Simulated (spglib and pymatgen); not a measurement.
```cif
data_Ga64Ir28Sc24
_chemical_formula_sum 'Sc24 Ga64 Ir28'
_space_group_name_H-M_alt 'Fm-3m'
_space_group_IT_number 225
_space_group_name_Hall '-F 4 2 3'
_cell_length_a 12.36081
_cell_length_b 12.36081
_cell_length_c 12.36081
_cell_angle_alpha 90.000
_cell_angle_beta 90.000
_cell_angle_gamma 90.000
loop_
_atom_site_label
_atom_site_type_symbol
_atom_site_symmetry_multiplicity
_atom_site_Wyckoff_symbol
_atom_site_fract_x
_atom_site_fract_y
_atom_site_fract_z
_atom_site_occupancy
Sc1 Sc 24 e 0.00000 0.00000 0.22051 1
Ga1 Ga 32 f 0.37564 0.37564 0.37564 1
Ga2 Ga 32 f 0.15407 0.15407 0.15407 1
Ir1 Ir 4 b 0.50000 0.50000 0.50000 1
Ir2 Ir 24 d 0.00000 0.25000 0.25000 1
```

**Question.** How many optical modes are there at Γ, of which symmetry, and which show in IR and Raman spectra?

**Answer.** Point group m-3m, 29 atoms in the primitive cell, 87 modes. Γ = 3A1g + 3Eg + 3T1g + 5T2g + 3A2u + 3Eu + 10T1u + 5T2u. Acoustic: T1u. IR active: 9T1u. Raman active: 3A1g + 3Eg + 5T2g. Silent: 3T1g + 3A2u + 3Eu + 5T2u. (Labels as in phonopy's character tables, standard setting.)

**Question.** Can this crystal be polar, piezoelectric or chiral, and how many independent tensor components has it?

**Answer.** 
- Point group = m-3m
- Centre of inversion = yes
- Chiral (Sohncke) group = no
- Spontaneous polarisation = forbidden
- Dielectric tensor = 1 independent; non-zero ε11, ε22, ε33
- Piezoelectric tensor = all zero
- Elastic tensor = 3 independent; non-zero C11, C12, C13, C22, C23, C33, C44, C55, C66

(Cartesian frame: a along x, b in the xy plane; Voigt indices.)

Structure: Materials Project mp-1193281, relaxed with DFT. Analysis: spglib and pymatgen, 0.01 Å.
